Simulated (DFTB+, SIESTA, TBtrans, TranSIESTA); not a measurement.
## 1,8-octanediamine between two Ag chains (relaxed at zero bias, lead layers held): electron transport

Aim: how much does the transmission of 1,8-octanediamine between two Ag chains (relaxed at zero bias, lead layers held) hang on the level of theory, and what does each level cost? The current runs along the third cell vector; the first and last atoms are layers of the leads.

Method: PBE, numerical atomic orbitals (DZP), PseudoDojo norm-conserving files converted to PSML; other levels are named step by step, in the first sound run; inputs show where later runs differ, in SIESTA 5.4.2, TranSIESTA 5.4.2, TBtrans 5.4.2, DFTB+ 25.1 and DFTB+ 25.1, with a numpy script.

## (1) Starting point

The cell holds 40 atoms: 10 Ag, 20 H, 2 N and 8 C. Cell: a = 11.463 Å, b = 11.279 Å, c = 37.441 Å, α = 90.0°, β = 90.0°, γ = 90.0°. Regions: left electrode layer, 3 atoms (3 Ag); scattering region, 34 atoms (4 Ag, 20 H, 2 N and 8 C); right electrode layer, 3 atoms (3 Ag). Vacuum lies along a and b. The structure's axis is c.

## (2) Relaxing the channel

The cell was put together by a script, and a conductance hangs on how the channel binds, so the channel relaxes first, in a cell of fixed length. The input lists the atoms that are held; the electrode layers are among them, since they must match the electrode run.

RELAX.fdf

```
SystemLabel RELAX
NumberOfAtoms 40
NumberOfSpecies 4
%block ChemicalSpeciesLabel
  1 47 Ag
  2 1 H
  3 7 N
  4 6 C
%endblock ChemicalSpeciesLabel
LatticeConstant 1.0 Ang
%block LatticeVectors
  11.463410 0.000000 0.000000
  0.000000 11.279430 0.000000
  0.000000 0.000000 37.441255
%endblock LatticeVectors
AtomicCoordinatesFormat Ang
%block AtomicCoordinatesAndAtomicSpecies
  5.731705 5.639715 1.330000 1
  5.731705 5.639715 3.990000 1
  5.731705 5.639715 6.650000 1
  5.731705 5.639715 9.310000 1
  5.731705 5.639715 11.970000 1
  3.698702 5.645934 13.108012 2
  4.351656 7.127799 13.298103 2
  4.460129 6.149262 13.561683 3
  3.649164 3.983659 14.885964 2
  4.338146 6.022996 15.010256 4
  5.388254 4.132893 15.117048 2
  3.384245 6.453958 15.333049 2
  4.420887 4.552975 15.420272 4
  5.142449 6.599922 15.476222 2
  4.215946 4.330856 16.922157 4
  4.160852 3.250000 17.102460 2
  3.250000 4.751155 17.227641 2
  6.303235 4.541668 17.440957 2
  5.355670 6.013393 17.672742 2
  5.333798 4.923542 17.782983 4
  5.138763 4.575058 19.260458 4
  5.121751 3.485157 19.382113 2
  4.167725 4.954029 19.601758 2
  7.223982 4.789480 19.782458 2
  6.270765 6.258738 20.002514 2
  6.253144 5.168796 20.123956 4
  6.058070 4.821119 21.601276 4
  6.038410 3.730312 21.719751 2
  5.085641 5.200106 21.940455 2
  8.146408 5.031589 22.137340 2
  7.191150 6.505575 22.352097 2
  7.172629 5.415849 22.460321 4
  6.962695 5.081644 23.864015 3
  6.973552 4.069193 23.981163 2
  7.740021 5.441051 24.416571 2
  5.731705 5.639715 25.471255 1
  5.731705 5.639715 28.131255 1
  5.731705 5.639715 30.791255 1
  5.731705 5.639715 33.451255 1
  5.731705 5.639715 36.111255 1
%endblock AtomicCoordinatesAndAtomicSpecies
XC.Functional GGA
XC.Authors PBE
PAO.BasisSize DZP
PAO.EnergyShift 0.01 Ry
PAO.SplitNorm 0.15
Mesh.Cutoff 300 Ry
ElectronicTemperature 800 K
Spin non-polarized
MaxSCFIterations 100
SCF.MustConverge false
SCF.DM.Tolerance 0.0002
SCF.H.Tolerance 0.002 eV
SCF.Mixer.Method Pulay
SCF.Mixer.Weight 0.1
SCF.Mixer.History 10
WriteMullikenPop 1
%block kgrid.MonkhorstPack
  1 0 0 0.0
  0 1 0 0.0
  0 0 3 0.0
%endblock kgrid.MonkhorstPack
MD.TypeOfRun Broyden
MD.Steps 40
MD.MaxForceTol 0.05 eV/Ang
MD.MaxDispl 0.15 Ang
Geometry.Must.Converge false
WriteForces true
WriteMDXmol true
%block Geometry.Constraints
  atom [1 -- 3]
  atom [38 -- 40]
%endblock Geometry.Constraints
```

The run is started by

```
$ OMP_NUM_THREADS=1 mpirun -n 2 siesta RELAX.fdf > relax.out
```

The log of the run:

```text
[set-up: chosen lines alone; mixer, timer, moment and ruler lines and repeats of a warning are left out throughout]
                           *  WELCOME TO SIESTA  *
reinit: Reading from file RELAX.fdf
reinit: System Label: RELAX
Semicore shell(s) with  8 electrons included in the valence for Ag
%block PAO.Basis                 # Define Basis set
# WARNING: This information might be incomplete!
Ag                    5                    # Species label, number of l-shells
 n=4   0   1                         # n, l, Nzeta
   2.481
   1.000
 n=5   0   2                         # n, l, Nzeta
   6.899      5.057
   1.000      1.000
 n=4   1   1                         # n, l, Nzeta
   2.799
   1.000
 n=5   1   1                         # n, l, Nzeta
   6.899
   1.000
 n=4   2   2                         # n, l, Nzeta
   4.369      2.859
   1.000      1.000
H                     1                    # Species label, number of l-shells
 n=1   0   2 P   1                   # n, l, Nzeta, Polarization, NzetaPol
   5.233      3.529
   1.000      1.000
N                     2                    # Species label, number of l-shells
 n=2   0   2                         # n, l, Nzeta
   3.944      2.617
   1.000      1.000
 n=2   1   2 P   1                   # n, l, Nzeta, Polarization, NzetaPol
   4.781      3.167
   1.000      1.000
C                     2                    # Species label, number of l-shells
 n=2   0   2                         # n, l, Nzeta
   4.484      3.048
   1.000      1.000
 n=2   1   2 P   1                   # n, l, Nzeta, Polarization, NzetaPol
   5.436      3.692
   1.000      1.000
%endblock PAO.Basis
siesta: System type = chain
initatomlists: Number of atoms, orbitals, and projectors:     40   420   360
redata: Spin configuration                          = none
redata: Mesh Cutoff                                 =   300.0000 Ry
redata: Max. number of SCF Iter                     =      100
Total number of electrons:   252.000000
siesta: k-grid: Number of k-points = 2
  [ 1 -- 3 ]
  [ 38 -- 40 ]
                        Begin Broyden opt. move =      0
Attempting to read DM from file... Failed...
InitMesh: MESH = 120 x 120 x 400 = 5760000
InitMesh: Mesh cutoff (required, used) =   300.000   302.856 Ry
[...]
iscf     Eharris(eV)        E_KS(eV)     FreeEng(eV)     dDmax    Ef(eV) dHmax(eV)
   scf:    1   -44219.394813   -44292.412677   -44292.721758  1.911539 -2.102115 18.981965
   scf:    2   -44352.120170   -44325.661016   -44325.732963  0.857742 -2.853822 11.263668
   scf:    3   -44347.955678   -44339.053528   -44339.082957  0.485635 -3.230421  4.248698
   scf:    4   -44341.562315   -44340.390721   -44340.420291  0.073143 -3.300541  2.824343
   scf:    5   -44341.979137   -44341.522135   -44341.553750  0.140058 -3.392350  0.548895
   scf:    6   -44341.623767   -44341.591824   -44341.625754  0.073068 -3.232851  0.521500
   scf:    7   -44341.620809   -44341.614473   -44341.648431  0.023756 -3.242021  0.221153
   scf:    8   -44341.628370   -44341.623275   -44341.657676  0.031610 -3.179567  0.096152
   scf:    9   -44341.619090   -44341.622663   -44341.657140  0.009357 -3.178841  0.163781
   scf:   10   -44341.625998   -44341.625243   -44341.659608  0.008324 -3.172199  0.018390
   scf:   11   -44341.625444   -44341.625360   -44341.659689  0.001369 -3.173103  0.018023
   scf:   12   -44341.625497   -44341.625436   -44341.659745  0.000801 -3.172155  0.017280
[... 75 or more further cycles, with the geometry moves between them ...]
   scf:    3   -44342.333064   -44342.333013   -44342.367357  0.005937 -3.264171  0.003143
   scf:    4   -44342.333014   -44342.333013   -44342.367358  0.000074 -3.264167  0.001274
SCF Convergence by DM+H criterion
max |DM_out - DM_in|         :     0.0000739309
max |H_out - H_in|      (eV) :     0.0012740803
SCF cycle converged after 4 iterations
[...]
siesta: E_KS(eV) =           -44342.3330
[...]
Max    0.052465    constrained
[...]
Begin Broyden opt. move =     35
[...]
InitMesh: MESH = 120 x 120 x 400 = 5760000
InitMesh: Mesh cutoff (required, used) =   300.000   302.856 Ry
[...]
iscf     Eharris(eV)        E_KS(eV)     FreeEng(eV)     dDmax    Ef(eV) dHmax(eV)
   scf:    1   -44342.322274   -44342.332711   -44342.367026  0.004522 -3.261427  0.026526
   scf:    2   -44342.320804   -44342.328909   -44342.363203  0.016613 -3.265195  0.245758
   scf:    3   -44342.333065   -44342.332767   -44342.367080  0.015100 -3.262054  0.010758
   scf:    4   -44342.332782   -44342.332775   -44342.367085  0.000350 -3.262506  0.003267
   scf:    5   -44342.332781   -44342.332778   -44342.367087  0.000088 -3.262774  0.001365
SCF Convergence by DM+H criterion
max |DM_out - DM_in|         :     0.0000880463
max |H_out - H_in|      (eV) :     0.0013649178
SCF cycle converged after 5 iterations
[...]
[... cut ...]
[...]
Begin Broyden opt. move =     36
[...]
InitMesh: MESH = 120 x 120 x 400 = 5760000
InitMesh: Mesh cutoff (required, used) =   300.000   302.856 Ry
[...]
iscf     Eharris(eV)        E_KS(eV)     FreeEng(eV)     dDmax    Ef(eV) dHmax(eV)
   scf:    1   -44342.335024   -44342.333612   -44342.367901  0.002770 -3.263283  0.024721
   scf:    2   -44342.328340   -44342.331927   -44342.366221  0.011658 -3.261062  0.175374
   scf:    3   -44342.333782   -44342.333636   -44342.367927  0.010357 -3.262935  0.006816
   scf:    4   -44342.333637   -44342.333637   -44342.367930  0.000223 -3.262765  0.002749
   scf:    5   -44342.333636   -44342.333636   -44342.367931  0.000054 -3.262616  0.001266
SCF Convergence by DM+H criterion
max |DM_out - DM_in|         :     0.0000537183
max |H_out - H_in|      (eV) :     0.0012663059
SCF cycle converged after 5 iterations
[...]
siesta: E_KS(eV) =           -44342.3336
[...]
Max    0.045029    constrained
[...]
outcoor: Relaxed atomic coordinates (Ang):
[...]
siesta: Final energy (eV):
siesta:  Band Struct. =   -6723.574867
siesta:       Kinetic =   16102.622372
siesta:       Hartree =   40861.040551
siesta:         Edftu =       0.000000
siesta:       Eso     =       0.000000
siesta:    Ext. field =       0.000000
siesta:         Exch. =   -6728.042029
siesta:         Corr. =    -402.315428
siesta:     Bulk bias =       0.000000
siesta:   Exch.-corr. =   -7130.357458
siesta:  Ion-electron =  -98328.559631
siesta:       Ion-ion =    4152.920530
siesta:       Ekinion =       0.000000
siesta: D3 dispersion =       0.000000
siesta:         Total =  -44342.333636
siesta:         Fermi =      -3.262616
[...]
WARNING: BASIS_ENTHALPY and BASIS_HARRIS_ENTHALPY files are deprecated. They will be removed in future releases.
[...]
Job completed
Job completed
```

Run time: 9.6 min. Hardware: 2 MPI ranks of Intel Xeon 6975P-C (Granite Rapids), shared host; peak memory 1.2 GiB.

Relaxation path:

| step | energy less that of the first step (eV) |
| --- | --- |
| 1 | 0.0000 |
| 5 | -0.5610 |
| 9 | -0.6656 |
| 13 | -0.6946 |
| 17 | -0.7152 |
| 20 | -0.7228 |
| 24 | -0.7238 |
| 28 | -0.7194 |
| 32 | -0.7107 |
| 36 | -0.7074 |

The atoms that moved most (Å):

| atom | dx | dy | dz | length |
| --- | --- | --- | --- | --- |
| Ag36 | -0.069 | 0.041 | 0.211 | 0.226 |
| Ag5 | 0.079 | -0.037 | -0.208 | 0.226 |
| H35 | 0.141 | -0.076 | 0.078 | 0.178 |
| H6 | -0.124 | 0.087 | -0.077 | 0.170 |
| N33 | 0.097 | -0.031 | 0.083 | 0.132 |
| N8 | -0.077 | 0.048 | -0.077 | 0.119 |
| H11 | -0.009 | -0.021 | -0.114 | 0.116 |
| H31 | 0.008 | 0.036 | 0.108 | 0.114 |

Final coordinates:

```xyz
40
Lattice="11.4634 0.0000 0.0000 0.0000 11.2794 0.0000 0.0000 0.0000 37.4413" Properties=species:S:1:pos:R:3
Ag    5.7317    5.6397    1.3300
Ag    5.7317    5.6397    3.9900
Ag    5.7317    5.6397    6.6500
Ag    5.7147    5.6515    9.2287
Ag    5.8106    5.6026   11.7615
H     3.5749    5.7333   13.0310
H     4.3066    7.1985   13.2332
N     4.3831    6.1975   13.4844
H     3.6090    3.9773   14.7931
C     4.3280    6.0195   14.9553
H     5.3788    4.1122   15.0028
H     3.3890    6.4661   15.3814
C     4.4030    4.5372   15.3513
H     5.1848    6.5862   15.3932
C     4.2070    4.3012   16.8665
H     4.1440    3.1991   17.0500
H     3.2101    4.7126   17.1736
H     6.3081    4.5305   17.4159
H     5.3392    6.0143   17.6414
C     5.3098    4.9015   17.7657
C     5.1362    4.5735   19.2644
H     5.1073    3.4613   19.3992
H     4.1390    4.9459   19.6143
H     7.2410    4.7913   19.8131
H     6.2771    6.2781   20.0282
C     6.2435    5.1659   20.1615
C     6.0770    4.8393   21.6604
H     6.0533    3.7269   21.8006
H     5.0962    5.2197   22.0436
H     8.1983    5.0855   22.1128
H     7.1992    6.5411   22.4596
C     7.2077    5.4249   22.5189
N     7.0601    5.0510   23.9469
H     7.0309    4.0210   24.0518
H     7.8813    5.3650   24.4946
Ag    5.6632    5.6811   25.6826
Ag    5.7588    5.6057   28.2137
Ag    5.7317    5.6397   30.7913
Ag    5.7317    5.6397   33.4513
Ag    5.7317    5.6397   36.1113
```

Numbers from this step:

```
free energy                            : -44342.3679 eV
Fermi energy                           : -3.263 eV
orbitals                               : 420
largest force component on a free atom : 0.04503 eV/Å
geometry steps                         : 37
```

The path lists 10 of the run's 37 geometries, picked evenly, with step numbers rebuilt afterwards that can be off by one. From the first geometry to the last the energy changes by -0.708 eV.

## (3) Bulk run of the lead

This step: PBE, numerical atomic orbitals (DZP), PseudoDojo norm-conserving files converted to PSML; periodic bulk run (SIESTA 5.4.2).

System of this step: principal layer of the lead. The cell holds 3 atoms: 3 Ag. Its edges and angles: a = 11.463 Å, b = 11.279 Å, c = 7.980 Å, α = 90.0°, β = 90.0°, γ = 90.0°. Vacuum lies along a and b. The structure's axis is c.

First the electrode alone: a periodic run of one principal layer, saved for the self-energies. Its Fermi level is the reference for all that follows.

ELEC.fdf

```
SystemLabel ELEC
NumberOfAtoms 3
NumberOfSpecies 4
%block ChemicalSpeciesLabel
  1 47 Ag
  2 1 H
  3 7 N
  4 6 C
%endblock ChemicalSpeciesLabel
LatticeConstant 1.0 Ang
%block LatticeVectors
  11.463410 0.000000 0.000000
  0.000000 11.279430 0.000000
  0.000000 0.000000 7.980000
%endblock LatticeVectors
AtomicCoordinatesFormat Ang
%block AtomicCoordinatesAndAtomicSpecies
  5.731705 5.639715 1.330000 1
  5.731705 5.639715 3.990000 1
  5.731705 5.639715 6.650000 1
%endblock AtomicCoordinatesAndAtomicSpecies
XC.Functional GGA
XC.Authors PBE
PAO.BasisSize DZP
PAO.EnergyShift 0.01 Ry
PAO.SplitNorm 0.15
Mesh.Cutoff 300 Ry
ElectronicTemperature 300 K
Spin non-polarized
MaxSCFIterations 200
SCF.MustConverge true
SCF.DM.Tolerance 0.0001
SCF.H.Tolerance 0.001 eV
SCF.Mixer.Method Pulay
SCF.Mixer.Weight 0.1
SCF.Mixer.History 10
WriteMullikenPop 1
%block kgrid.MonkhorstPack
  1 0 0 0.0
  0 1 0 0.0
  0 0 38 0.0
%endblock kgrid.MonkhorstPack
Diag.ParallelOverK true
TS.HS.Save true
TS.DE.Save true
```

The run is started by

```
$ OMP_NUM_THREADS=1 mpirun -n 2 siesta ELEC.fdf > dzp.lead.out
```

The log of the run:

```text
[set-up: chosen lines alone; mixer, timer, moment and ruler lines and repeats of a warning are left out throughout]
                           *  WELCOME TO SIESTA  *
reinit: Reading from file ELEC.fdf
reinit: System Label: ELEC
Semicore shell(s) with  8 electrons included in the valence for Ag
%block PAO.Basis                 # Define Basis set
# WARNING: This information might be incomplete!
Ag                    5                    # Species label, number of l-shells
 n=4   0   1                         # n, l, Nzeta
   2.481
   1.000
 n=5   0   2                         # n, l, Nzeta
   6.899      5.057
   1.000      1.000
 n=4   1   1                         # n, l, Nzeta
   2.799
   1.000
 n=5   1   1                         # n, l, Nzeta
   6.899
   1.000
 n=4   2   2                         # n, l, Nzeta
   4.369      2.859
   1.000      1.000
H                     1                    # Species label, number of l-shells
 n=1   0   2 P   1                   # n, l, Nzeta, Polarization, NzetaPol
   5.233      3.529
   1.000      1.000
N                     2                    # Species label, number of l-shells
 n=2   0   2                         # n, l, Nzeta
   3.944      2.617
   1.000      1.000
 n=2   1   2 P   1                   # n, l, Nzeta, Polarization, NzetaPol
   4.781      3.167
   1.000      1.000
C                     2                    # Species label, number of l-shells
 n=2   0   2                         # n, l, Nzeta
   4.484      3.048
   1.000      1.000
 n=2   1   2 P   1                   # n, l, Nzeta, Polarization, NzetaPol
   5.436      3.692
   1.000      1.000
%endblock PAO.Basis
siesta: System type = chain
initatomlists: Number of atoms, orbitals, and projectors:      3    57    54
redata: Spin configuration                          = none
redata: Mesh Cutoff                                 =   300.0000 Ry
redata: Max. number of SCF Iter                     =      200
Total number of electrons:    57.000000
siesta: k-grid: Number of k-points = 20
Attempting to read DM from file... Failed...
InitMesh: MESH = 120 x 120 x 90 = 1296000
InitMesh: Mesh cutoff (required, used) =   300.000   302.856 Ry
[...]
iscf     Eharris(eV)        E_KS(eV)     FreeEng(eV)     dDmax    Ef(eV) dHmax(eV)
   scf:    1   -12604.165990   -12630.587348   -12630.607961  1.592571 -2.130431 16.284824
   scf:    2   -12648.560673   -12640.744948   -12640.755707  0.779233 -3.234470  8.898610
   scf:    3   -12646.079199   -12643.831778   -12643.834384  0.339093 -3.768928  3.558193
   scf:    4   -12644.610980   -12644.356176   -12644.358687  0.166116 -4.106361  0.268750
   scf:    5   -12644.359568   -12644.358025   -12644.360540  0.007525 -4.147361  0.128654
   scf:    6   -12644.358900   -12644.358548   -12644.361067  0.005804 -4.181329  0.020999
   scf:    7   -12644.358575   -12644.358566   -12644.361084  0.001095 -4.185261  0.001065
mix: Pulay -- inversion failed, > SVD [rank/size] 4 / 6
   scf:    8   -12644.358566   -12644.358566   -12644.361084  0.000029 -4.185313  0.000477
SCF Convergence by DM+H criterion
max |DM_out - DM_in|         :     0.0000293699
max |H_out - H_in|      (eV) :     0.0004767520
SCF cycle converged after 8 iterations
[...]
siesta: E_KS(eV) =           -12644.3586
[...]
Max    0.000000    constrained
[...]
siesta: Final energy (eV):
siesta:  Band Struct. =   -1813.710220
siesta:       Kinetic =    4360.585760
siesta:       Hartree =   10731.760531
siesta:         Edftu =       0.000000
siesta:       Eso     =       0.000000
siesta:    Ext. field =       0.000000
siesta:         Exch. =   -1791.401554
siesta:         Corr. =    -100.485096
siesta:     Bulk bias =       0.000000
siesta:   Exch.-corr. =   -1891.886650
siesta:  Ion-electron =  -26054.409998
siesta:       Ion-ion =     209.591792
siesta:       Ekinion =       0.000000
siesta: D3 dispersion =       0.000000
siesta:         Total =  -12644.358566
siesta:         Fermi =      -4.185313
[...]
WARNING: BASIS_ENTHALPY and BASIS_HARRIS_ENTHALPY files are deprecated. They will be removed in future releases.
[...]
Mulliken Atomic Populations:
Atom #   charge [q] valence [e]  Species
     1     0.000000   19.000000  Ag
     2     0.000000   19.000000  Ag
     3    -0.000000   19.000000  Ag
--------------------
 Total     0.000000
[...]
Job completed
Job completed
```

The job ended after 6.8 s (2 MPI ranks; peak memory 0.52 GiB).

This step gave:

- free energy: -12644.3611 eV
- Fermi energy: -4.185 eV
- orbitals: 57
- largest coupling past the next principal layer: 0 eV

SIESTA lists orbital radii in bohr. The longest on the lead's atoms, 6.90 bohr, is 3.65 Å, so two such orbitals overlap up to 7.30 Å; the nearest atoms of layers two apart are 10.64 Å apart. The projectors of the pseudopotentials let the Hamiltonian reach a little farther than the overlap.

The open system couples each principal layer to its neighbours alone. The stored Hamiltonian has no element past the next layer.

(Part 1 of 4 ends here.)

[Logs are printed without paths, hosts, clocks, repeated set-up lines and the standing remarks that a program may print on its own settings, such as how far it seeks lower states.]

[Hosts, paths, dates, database ids (printed as entryN), source tags and the programs' standing remarks are cut or masked in the printed files.]

[The hand estimate by Mott's formula is printed only where it lies within 25 % of the full integral.]
